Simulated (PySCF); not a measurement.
Br₃Si, SMILES [Si](Br)(Br)Br, multiplicity 2.

The structure is a stationary point at B3LYP-D3(BJ)/def2-SVP. The isomer is the one that the SMILES or the coordinates give; other isomers of the formula were not compared.

Calculation: TDA-PBE/def2-SVPD (PySCF).

Vertical excitations; the highest root listed may be one member of a degenerate set. 

**Question.** Give excitation energies, oscillator strengths and character. (An estimate is asked for; the answer gives what the named calculation found.)

**Answer.** 
```
state    energy (eV)  λ (nm)      f                              main pairs
-------  -----------  ------  -----  --------------------------------------
root 1          2.65     468  0.000                       β HOMO→LUMO 100 %
root 2          2.98     416  0.002          β HOMO−1→LUMO (degenerate set)
root 3          2.98     416  0.002          β HOMO−2→LUMO (degenerate set)
root 4          3.46     358  0.012          β HOMO−3→LUMO (degenerate set)
root 5          3.46     358  0.012          β HOMO−4→LUMO (degenerate set)
root 6          3.72     334  0.001    α HOMO→LUMO 82 %, β HOMO−5→LUMO 18 %
root 7          4.11     302  0.021    α HOMO→LUMO 17 %, β HOMO−5→LUMO 80 %
root 8          4.70     264  0.051          α HOMO→LUMO+1 (degenerate set)
root 9          4.70     264  0.051          α HOMO→LUMO+2 (degenerate set)
root 10         5.14     241  0.000  α HOMO−1→LUMO 70 %, β HOMO→LUMO+1 30 %
```
Unrestricted roots are not spin-pure.
